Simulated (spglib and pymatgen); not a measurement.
**Yb$_{2}$In$_{13}$Pd$_{6}$ structure problem**

```yaml
crystal:
  lattice:
    - [8.53694, -2.21976, 0.00000]
    - [8.53694, 2.21976, 0.00000]
    - [-6.50123, 0.00000, 11.98030]
  atoms:
    - { symbol: Yb, position: [0.82160, 0.82160, 0.72640] }
    - { symbol: Yb, position: [0.17840, 0.17840, 0.27360] }
    - { symbol: In, position: [0.79770, 0.79770, 0.45990] }
    - { symbol: In, position: [0.20230, 0.20230, 0.54010] }
    - { symbol: In, position: [0.00090, 0.00090, 0.67170] }
    - { symbol: In, position: [0.99910, 0.99910, 0.32830] }
    - { symbol: In, position: [0.70070, 0.70070, 0.87580] }
    - { symbol: In, position: [0.29930, 0.29930, 0.12420] }
    - { symbol: In, position: [0.51120, 0.51120, 0.17240] }
    - { symbol: In, position: [0.48880, 0.48880, 0.82760] }
    - { symbol: In, position: [0.34720, 0.34720, 0.92370] }
    - { symbol: In, position: [0.65280, 0.65280, 0.07630] }
    - { symbol: In, position: [0.40690, 0.40690, 0.40120] }
    - { symbol: In, position: [0.59310, 0.59310, 0.59880] }
    - { symbol: In, position: [0.00000, 0.00000, 0.00000] }
    - { symbol: Pd, position: [0.81820, 0.81820, 0.26420] }
    - { symbol: Pd, position: [0.18180, 0.18180, 0.73580] }
    - { symbol: Pd, position: [0.11610, 0.11610, 0.91760] }
    - { symbol: Pd, position: [0.88390, 0.88390, 0.08240] }
    - { symbol: Pd, position: [0.38710, 0.38710, 0.59590] }
    - { symbol: Pd, position: [0.61290, 0.61290, 0.40410] }
```

Question: Compute the reciprocal basis b1, b2, b3 (a_i·b_j = 2π δ_ij).

Answer: rows in 1/Å:
```
 0.3680  -1.4153   0.1997
 0.3680   1.4153   0.1997
 0.0000   0.0000   0.5245
```

Zone volume 0.5463 Å⁻³.

Question: Reduce the Γ-centred 6×6×2 Monkhorst–Pack mesh by symmetry and time reversal: how many points are left?

Answer: 26 of 72.

The structure is the DFT-relaxed one (GGA, GGA+U or r2SCAN) of Materials Project entry mp-570322. (spglib and pymatgen; tolerance 0.01 Å.)
